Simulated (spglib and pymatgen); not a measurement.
Total pair distribution g(r) of the ideal crystal, all pairs weighted alike, broadened by a Gaussian of σ = 0.08 Å:

(r (Å), g(r)): (1.7, 0.00); (1.8, 0.10); (1.9, 0.71); (2.0, 1.17); (2.1, 0.54); (2.2, 1.13); (2.3, 2.98); (2.4, 2.28); (2.5, 0.55); (2.6, 0.14); (2.7, 0.57); (2.8, 1.63); (2.9, 2.19); (3.0, 1.48); (3.1, 1.10); (3.2, 0.93); (3.3, 0.77); (3.4, 0.60); (3.5, 0.71); (3.6, 1.02); (3.7, 1.04); (3.8, 0.45); (3.9, 0.34); (4.0, 0.66); (4.1, 0.82); (4.2, 0.82); (4.3, 1.19); (4.4, 1.57); (4.5, 1.76); (4.6, 1.59); (4.7, 1.04); (4.8, 0.85); (4.9, 0.98); (5.0, 1.33); (5.1, 1.29); (5.2, 0.74); (5.3, 0.43); (5.4, 0.43); (5.5, 0.54); (5.6, 0.80); (5.7, 1.02); (5.8, 1.08); (5.9, 1.08); (6.0, 1.05)

### Question
To which candidate does the pair distribution belong?
(A) SrCaCuO3, Imm2 (No. 44), a = 3.4263 Å, b = 3.9205 Å, c = 12.4375 Å, α = β = γ = 90.00°
(B) Sr2TlCuO5, P4/mmm (No. 123), a = b = 3.7408 Å, c = 9.1200 Å, α = β = γ = 90.00°
(C) SrCa3(CuO3)2, Cm (No. 8), a = 12.7595 Å, b = 3.8673 Å, c = 6.7050 Å, α = γ = 90.00°, β = 105.23°
(D) SrDy2CuO5, Pnma (No. 62), a = 12.0890 Å, b = 5.6430 Å, c = 7.1813 Å, α = β = γ = 90.00°

### Answer
D, SrDy2CuO5, Pnma (No. 62), a = 12.0890 Å, b = 5.6430 Å, c = 7.1813 Å, α = β = γ = 90.00°

Other candidates: SrCaCuO3, DFT-relaxed, Materials Project mp-1218361; Sr2TlCuO5, DFT-relaxed, Materials Project mp-620290; SrCa3(CuO3)2, DFT-relaxed, Materials Project mp-1218400.

Structure: Materials Project mp-17687, relaxed with DFT. (spglib and pymatgen; tolerance 0.01 Å.)
